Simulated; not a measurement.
Related cells compared by their Bader charge of Sn.

Cell A: a slab of ZrN (rock salt, Fm-3m) cut along (100), 33 atoms, square cell of 6.50 Å (42.2 Å²), symmetry P4mm within 0.02 Å, 9.0 Å thick under 16 Å of vacuum, in-plane vectors held at the crystal's; planes from bottom to top: Zr4N4 × 4 | Sn, its two faces unlike (dipole correction applied); added, foreign or displaced atoms, above the top plane: Sn bound to 1 N at 2.25 Å; partly filled levels (a metallic host or states in the gap) with PBE; spin state with PBE: run without spin, k-point mesh 4×4×1.
```yaml
crystal:
  lattice:
    - [6.49718, 0.00000, 0.00000]
    - [0.00000, 6.49718, 0.00000]
    - [0.00000, 0.00000, 25.09402]
  atoms:
    - { symbol: N, position: [0.24892, 0.24892, 0.31717] }
    - { symbol: Zr, position: [0.00000, 0.00000, 0.32368] }
    - { symbol: N, position: [0.00000, 0.00000, 0.40812] }
    - { symbol: Zr, position: [0.25164, 0.25164, 0.41133] }
    - { symbol: N, position: [0.25013, 0.25013, 0.50542] }
    - { symbol: Zr, position: [0.00000, 0.00000, 0.49976] }
    - { symbol: N, position: [0.00000, 0.00000, 0.59652] }
    - { symbol: Zr, position: [0.24774, 0.24774, 0.59282] }
    - { symbol: N, position: [0.24892, 0.75108, 0.31717] }
    - { symbol: Zr, position: [0.00000, 0.50000, 0.32372] }
    - { symbol: N, position: [0.00000, 0.50000, 0.40846] }
    - { symbol: Zr, position: [0.25164, 0.74836, 0.41133] }
    - { symbol: N, position: [0.25013, 0.74987, 0.50542] }
    - { symbol: Zr, position: [0.00000, 0.50000, 0.49995] }
    - { symbol: N, position: [0.00000, 0.50000, 0.58977] }
    - { symbol: Zr, position: [0.24774, 0.75226, 0.59282] }
    - { symbol: N, position: [0.75108, 0.24892, 0.31717] }
    - { symbol: Zr, position: [0.50000, 0.00000, 0.32372] }
    - { symbol: N, position: [0.50000, 0.00000, 0.40846] }
    - { symbol: Zr, position: [0.74836, 0.25164, 0.41133] }
    - { symbol: N, position: [0.74987, 0.25013, 0.50542] }
    - { symbol: Zr, position: [0.50000, 0.00000, 0.49995] }
    - { symbol: N, position: [0.50000, 0.00000, 0.58977] }
    - { symbol: Zr, position: [0.75226, 0.24774, 0.59282] }
    - { symbol: N, position: [0.75108, 0.75108, 0.31717] }
    - { symbol: Zr, position: [0.50000, 0.50000, 0.32393] }
    - { symbol: N, position: [0.50000, 0.50000, 0.40947] }
    - { symbol: Zr, position: [0.74836, 0.74836, 0.41133] }
    - { symbol: N, position: [0.74987, 0.74987, 0.50542] }
    - { symbol: Zr, position: [0.50000, 0.50000, 0.50114] }
    - { symbol: N, position: [0.50000, 0.50000, 0.58680] }
    - { symbol: Zr, position: [0.75226, 0.75226, 0.59282] }
    - { symbol: Sn, position: [0.50000, 0.50000, 0.67653] }
```

Cell B: a slab of TiO2 (rutile, P4₂/mnm) cut along (110), 37 atoms, rectangular cell of 5.93 × 6.57 Å (38.9 Å²), symmetry P1 within 0.02 Å, 10.9 Å thick under 16 Å of vacuum, in-plane vectors held at the crystal's; planes from bottom to top: O2 | Ti4O4 | O2 × 2 | Ti4O4 | O2 × 2 | Ti4O4 | O2 | Sn, its two faces unlike (dipole correction applied); added, foreign or displaced atoms, above the top plane: Sn bound to 2 O at 2.07–2.08 Å; partly filled levels (a metallic host or states in the gap) with PBE; spin state with PBE: parallel moments, net moment 1.9 μB a cell, k-point mesh 4×4×1.
```xyz
37
Lattice="5.9277 0.0000 0.0000 0.0000 6.5666 0.0000 0.0000 0.0000 27.2622" Properties=species:S:1:pos:R:3 pbc="T T T"
O      1.5134     0.0087     7.9646
Ti     0.0309     0.0091     9.0303
Ti     1.5122     3.2923     9.4216
O      0.0309     4.5303     9.0862
O      0.0311     2.0544     9.0861
O      1.5089     6.5757    10.5543
O      1.5053     3.2924    11.2426
Ti     0.0329     3.2927    12.6032
Ti     1.5218     0.0091    12.3921
O      0.0285     5.2706    12.6080
O      0.0283     1.3145    12.6077
O      1.5318     3.2926    13.9544
O      1.5570     0.0097    14.6950
Ti     0.1019     6.5750    15.7243
Ti     1.5236     3.2931    15.7701
O      0.0378     4.5404    16.0945
O      0.0380     2.0461    16.0962
O      1.4284     0.0099    17.3048
O      4.4750     0.0090     7.9684
Ti     2.9909     0.0091     9.0304
Ti     4.4781     3.2926     9.4201
O      2.9945     4.5310     9.0933
O      2.9943     2.0538     9.0931
O      4.4844     6.5756    10.5522
O      4.4876     3.2926    11.2406
Ti     2.9983     3.2926    12.5887
Ti     4.4728     0.0093    12.3779
O      2.9992     5.2690    12.5723
O      2.9993     1.3162    12.5720
O      4.4620     3.2924    13.9559
O      4.4305     0.0100    14.7759
Ti     3.0771     6.5764    16.1877
Ti     4.4817     3.2923    15.7702
O      2.9994     4.5358    16.1680
O      2.9993     2.0503    16.1680
O      4.5042     0.0104    17.3984
Sn     0.0597     0.0239    18.8548
```

Computed with an electronic-structure code (plane waves, PAW), the program's default PAW set, cutoff 420 eV. The structures are at rest with PBE, within the held lattices. Neutral cells; Fermi-Dirac smearing of at most 0.05 eV in the solids, energies taken to zero width. Larger cells are relaxed from a start prepared with the learned potential CHGNet, on a coarser mesh till forces fall under 0.03 eV/Å, which some starts already meet. No structure search was made; lower ones may exist. The runs are scalar-relativistic, without spin-orbit coupling. Spin states are those reached from the starting moments, not proven ground states. Values are for these cell sizes. A dispersion term ran beside these levels; it doesn't touch the electrons. Electrons of density maxima off the nuclei are shared among the atoms. Mean over the atoms, with the range where they differ; positive means electrons lost.

Task: Give the Bader charge of Sn (e) at the level PBE, cell by cell.

Result: 
```json
[
 {"cell": "A", "PBE": "-0.40"},
 {"cell": "B", "PBE": "1.06"}
]
```

With PBE the value of B exceeds that of A by 1.46 e.

The program is a code for electronic structure.
